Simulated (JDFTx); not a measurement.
System: CaPb(110) (P4/mmm bulk; lattice of mp-20034, not re-optimised at this level), 1x1 cell of 8 atoms in 4 planes (Ca/Pb outermost, slab composition Ca4Pb4), area 23.34 Å² a face, 7.6 Å between the outermost planes in a cell 23.6 Å high; k mesh 6×4×1, Fermi width 0.01 Ha, no spin polarisation. Whether this polymorph is the ambient one wasn't checked.

Method: PBE, GBRV ultrasoft potentials, plane waves to 20/100 Ha, in a modified build of JDFTx. Vacuum. The outer atoms relax from bulk positions, keeping the cell's symmetry; the lattice is not PBE's own optimum in this code, and that strain can shift the moves by a few hundredths of an ångström. Input:

```
lattice \
  8.7447265390 0.0000000000 0.0000000000 \
  0.0000000000 9.5317609226 0.0000000000 \
  0.0000000000 0.0000000000 44.5975365412
coords-type Lattice
ion Ca 0.0000000000 0.5000000000 -0.1602963130 1
ion Ca 0.0000000000 0.0000000000 -0.0534321040 0
ion Ca 0.0000000000 0.5000000000 0.0534321040 0
ion Ca 0.0000000000 0.0000000000 0.1602963130 1
ion Pb 0.5000000000 0.0000000000 -0.1602963130 1
ion Pb 0.5000000000 0.5000000000 -0.0534321040 0
ion Pb 0.5000000000 0.0000000000 0.0534321040 0
ion Pb 0.5000000000 0.5000000000 0.1602963130 1
ion-species pseudo/ca_pbe_v1.upf
ion-species pseudo/pb_pbe_v1.upf
elec-cutoff 20 100
elec-ex-corr gga-PBE
coulomb-interaction Slab 001
coulomb-truncation-embed 0 0 0
kpoint-folding 6 4 1
elec-smearing Fermi 0.01
lcao-params 10
elec-n-bands 63
electronic-scf nIterations 100 energyDiffThreshold 1e-07
ionic-minimize nIterations 10 energyDiffThreshold 1e-5 knormThreshold 4e-4
dump-name vac.$VAR
dump End State Ecomponents EigStats BandEigs Forces ElecDensity IonicPositions Fillings Kpoints Dtot
```

**Question.** How far do the free atoms of the upper face move along the normal, and how much energy is released?

**Answer.** Ca (atom 4) 0.12 Å, Pb (atom 8) -0.06 Å (positive: outward). The free energy falls by 0.044 eV per cell, 15 mJ/m².
